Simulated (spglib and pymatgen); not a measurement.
```
CELL_PARAMETERS angstrom
      3.67392     0.00000     0.00000
     -1.83696     3.18171     0.00000
      0.00000     0.00000    11.59230
ATOMIC_POSITIONS crystal
  Tb 0.00000 0.00000 0.50000
  Tb 0.66667 0.33333 0.25576
  Tb 0.66667 0.33333 0.74424
  Pr 0.00000 0.00000 0.00000
```

Q: Convert this structure to an XYZ file.

A: 
```xyz
4
Lattice="3.6739 0.0000 0.0000 -1.8370 3.1817 0.0000 0.0000 0.0000 11.5923" Properties=species:S:1:pos:R:3 pbc="T T T"
Tb     0.0000     0.0000     5.7961
Tb     1.8370     1.0606     2.9648
Tb     1.8370     1.0606     8.6275
Pr     0.0000     0.0000     0.0000
```

Structure: Materials Project mp-1217621, relaxed with DFT. Analysis: spglib and pymatgen, 0.01 Å.
